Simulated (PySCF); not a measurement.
Gas-phase reaction: 2 (CH3)2NH + 6 CH ⇌ 2 (CH3)3N + C4H2

Energies from PySCF (xtb for GFN2), thermal terms from the rigid-rotor harmonic-oscillator model, ideal gas at 1 bar. † marks an energy on the PBE0/def2-TZVP geometry and frequencies; other levels use their own. 6-31G* has spherical d functions here. Open shells (unrestricted): CH (multiplicity 2, electronic degeneracy 4); the rest are closed-shell singlets. GFN2 has no spin-polarisation term. Spin-orbit splitting is ignored; it lowers the true energy and changes the entropy of CH. B3LYP is the form with VWN-RPA correlation. The harmonic model lacks anharmonicity and excited electronic states, which grow with temperature; levels with a mode under 35 cm⁻¹ are left out. Internal rotation in (CH3)2NH, (CH3)3N is treated as a harmonic vibration of one conformer, which makes the entropy rough. Warning, spin contamination: CH (B3LYP/def2-TZVP†, BLYP/def2-TZVP†).

ΔH° and ΔS° at 298 K: B3LYP/6-31G* -3125 kJ, -821 J/K; B3LYP/def2-TZVP† -3068 kJ, -818 J/K; BLYP/def2-TZVP† -3066 kJ, -818 J/K; GFN2-xTB -3788 kJ, -804 J/K.

Task: With the heat capacities included, give log10 K (1 bar) at 800, 1200, 1600, 1800, 2000 K from B3LYP/6-31G*, B3LYP/def2-TZVP†, BLYP/def2-TZVP†, GFN2-xTB.

Result: 
```tsv
T (K)	B3LYP/6-31G*	B3LYP/def2-TZVP†	BLYP/def2-TZVP†	GFN2-xTB
800	160.5	157.0	156.8	204.8
1200	92.4	90.1	90.0	122.3
1600	58.4	56.8	56.8	81.2
1800	47.2	45.8	45.7	67.5
2000	38.2	37.0	36.9	56.6
```
